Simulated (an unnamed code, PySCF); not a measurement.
Gas-phase reaction in SMILES: C=CC[OH2+] -> CC(C)=[OH+]
Structures are relaxed separately at B3LYP-D3(BJ)/def2-TZVP in the unnamed code, one conformer each, not searched for the lowest.

Property: isomerisation energy (enthalpy at 298 K, with B3LYP-D3(BJ) rigid-rotor harmonic-oscillator terms from PySCF), in eV. Correlated levels leave the core frozen unless marked. Spin-orbit coupling is left out. Non-relativistic. CBS(X,Y): correlation extrapolated as X^-3; Hartree-Fock from the larger set. [CCSD(T)-MP2]/basis is that difference in the basis named.

Level to compare with: RI-MP2/CBS(cc-pVTZ,cc-pVQZ)+[CCSD(T)-MP2]/cc-pVTZ (unnamed code), -1.27 eV. It is a level with limits of its own, and the differences hold the functionals' basis error too.

Problem. Rank these functionals by how close they come to RI-MP2/CBS(cc-pVTZ,cc-pVQZ)+[CCSD(T)-MP2]/cc-pVTZ, closest first: wB97X-V/def2-TZVPD (unnamed code); BLYP/def2-TZVPD (unnamed code); revPBE/def2-TZVPD (unnamed code).

Solution. BLYP/def2-TZVPD (GGA, -1.32 eV, difference -0.05), revPBE/def2-TZVPD (GGA, -1.43 eV, difference -0.16), wB97X-V/def2-TZVPD (range-separated hybrid with VV10, -1.48 eV, difference -0.21)
